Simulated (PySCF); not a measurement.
Chain-length series, n-germane fluoro/fluoro (end groups after the name). All species are isolated molecules in the gas phase. One relaxed conformer stands for each flexible species; it need not be the lowest. Strings in code marks are SMILES.

Computed with PBE-D3(BJ)/def2-TZVP // PBE-D3(BJ)/def2-SVP run with PySCF 2.14.0. All candidates: neutral, multiplicity 1. Excitations are Tamm–Dancoff values on a coarser integration grid. The basis has no diffuse functions, so Rydberg states are missing or too high.

The LUMO comes out as -2.23 eV and the T1 excitation (TDA) comes out as 4.76 eV. The brightest of the four lowest singlets (TDA) is 6.92 eV.

Question: Name which member has these values.
(A) `[F][GeH2][GeH2][GeH2][GeH2][GeH2][GeH2][GeH2][GeH2][GeH2][F]`
(B) `[F][GeH2][GeH2][GeH2][GeH2][F]`
(C) `[F][GeH2][GeH2][GeH2][GeH2][GeH2][GeH2][F]`
(D) `[F][GeH2][GeH2][F]` (F–Ge–Ge–F torsion 177°)

Answer: D, `[F][GeH2][GeH2][F]` (F–Ge–Ge–F torsion 177°). The others give `[F][GeH2][GeH2][GeH2][GeH2][F]`: -2.19 eV, 4.44 eV, 5.29 eV; `[F][GeH2][GeH2][GeH2][GeH2][GeH2][GeH2][GeH2][GeH2][GeH2][F]`: -2.43 eV, 3.71 eV, 4.25 eV; `[F][GeH2][GeH2][GeH2][GeH2][GeH2][GeH2][F]`: -2.36 eV, 4.01 eV, 4.73 eV
